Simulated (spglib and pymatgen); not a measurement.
Space group P2₁/m (No. 11); a = 5.3173 Å, b = 7.4909 Å, c = 8.2287 Å, α = γ = 90.00°, β = 92.43°

```
atom  site  symmetry       x       y       z
----  ----  --------  ------  ------  ------
Gd      2e         m  0.0336  0.2500  0.4349
Ta      2a        -1  0.0000  0.0000  0.0000
Ta      4f         1  0.4728  0.0074  0.6985
O       2e         m  0.0955  0.2500  0.9803
O       4f         1  0.8503  0.0616  0.2148
O       4f         1  0.2613  0.5408  0.4668
O       2e         m  0.3415  0.2500  0.6567
O       4f         1  0.3230  0.5539  0.1198
O       2e         m  0.4299  0.2500  0.3124
```

Primitive lattice vectors (Å):
```
 5.3173   0.0000   0.0000
 0.0000   7.4909   0.0000
-0.3493   0.0000   8.2213
```

Task: Give the reciprocal lattice vectors (with 2π) and the volume of the Brillouin zone.

Result: rows in 1/Å:
```
1.1816  0.0000  0.0502
0.0000  0.8388  0.0000
0.0000  0.0000  0.7643
```

Zone volume 0.7575 Å⁻³.

Task: Reduce the Γ-centred 8×6×6 Monkhorst–Pack mesh by symmetry and time reversal: how many points are left?

Result: 104 of 288.

Coordinates from mp-770998 of the Materials Project (computed, not measured). Analysis: spglib and pymatgen, 0.01 Å.
